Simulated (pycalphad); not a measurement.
Effect of Cu content in Al-Fe-Cu

Source of the numbers: pycalphad with the COST 507 light-alloy database (1999); pressure 1 atm. The data set is of 1999 and partly superseded. Not assessed as a whole: an extrapolation from subsystems, which can miss ternary compounds. Phase fractions are per mole of atoms.

Question: One of these alloys has its liquidus at 1143 K, its solidus at 830 K, and holds fcc 0.79, AL13FE4 0.17, liquid 0.04 at 850 K. Which?
(A) Al-7.998Fe-2.008Cu (wt.%)
(B) Al-8.068Fe-0.4951Cu (wt.%)
(C) Al-7.907Fe-3.969Cu (wt.%)
(D) Al-8.044Fe-1.01Cu (wt.%)

Answer: C, Al-7.907Fe-3.969Cu (wt.%). The others: Al-8.068Fe-0.4951Cu (wt.%), liquidus 1129, solidus 913; Al-8.044Fe-1.01Cu (wt.%), liquidus 1131, solidus 898; Al-7.998Fe-2.008Cu (wt.%), liquidus 1135, solidus 871

Database names, with the compositions (at.%) that they take in these runs: AL13FE4: Al 76 Fe 24.
